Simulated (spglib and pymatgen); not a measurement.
## Li₄WO₅ in I4

Space group I4 (No. 79); a = 6.539 Å, b = 6.539 Å, c = 4.106 Å, α = 90.00°, β = 90.00°, γ = 90.00°

```tsv
atom	site	symmetry	x	y	z
Li	8c	1	0.3159	0.1009	0.4989
W	2a	4..	0.0000	0.0000	0.9601
O	8c	1	0.2747	0.0886	0.0095
O	2a	4..	0.0000	0.0000	0.5089
```

### Question
Expand the sites to the full conventional cell.

### Answer
20 atoms, in fractional coordinates:

```json
[
 {"atom": "Li", "x": "0.1009", "y": "0.6841", "z": "0.4989"},
 {"atom": "Li", "x": "0.1841", "y": "0.3991", "z": "0.9989"},
 {"atom": "Li", "x": "0.3159", "y": "0.1009", "z": "0.4989"},
 {"atom": "Li", "x": "0.3991", "y": "0.8159", "z": "0.9989"},
 {"atom": "Li", "x": "0.6009", "y": "0.1841", "z": "0.9989"},
 {"atom": "Li", "x": "0.6841", "y": "0.8991", "z": "0.4989"},
 {"atom": "Li", "x": "0.8159", "y": "0.6009", "z": "0.9989"},
 {"atom": "Li", "x": "0.8991", "y": "0.3159", "z": "0.4989"},
 {"atom": "W", "x": "0.0000", "y": "0.0000", "z": "0.9601"},
 {"atom": "W", "x": "0.5000", "y": "0.5000", "z": "0.4601"},
 {"atom": "O", "x": "0.0886", "y": "0.7253", "z": "0.0095"},
 {"atom": "O", "x": "0.2253", "y": "0.4114", "z": "0.5095"},
 {"atom": "O", "x": "0.2747", "y": "0.0886", "z": "0.0095"},
 {"atom": "O", "x": "0.4114", "y": "0.7747", "z": "0.5095"},
 {"atom": "O", "x": "0.5886", "y": "0.2253", "z": "0.5095"},
 {"atom": "O", "x": "0.7253", "y": "0.9114", "z": "0.0095"},
 {"atom": "O", "x": "0.7747", "y": "0.5886", "z": "0.5095"},
 {"atom": "O", "x": "0.9114", "y": "0.2747", "z": "0.0095"},
 {"atom": "O", "x": "0.0000", "y": "0.0000", "z": "0.5089"},
 {"atom": "O", "x": "0.5000", "y": "0.5000", "z": "0.0089"}
]
```

The structure is the DFT-relaxed one (GGA, GGA+U or r2SCAN) of Materials Project entry mp-690542. (spglib and pymatgen; tolerance 0.01 Å.)
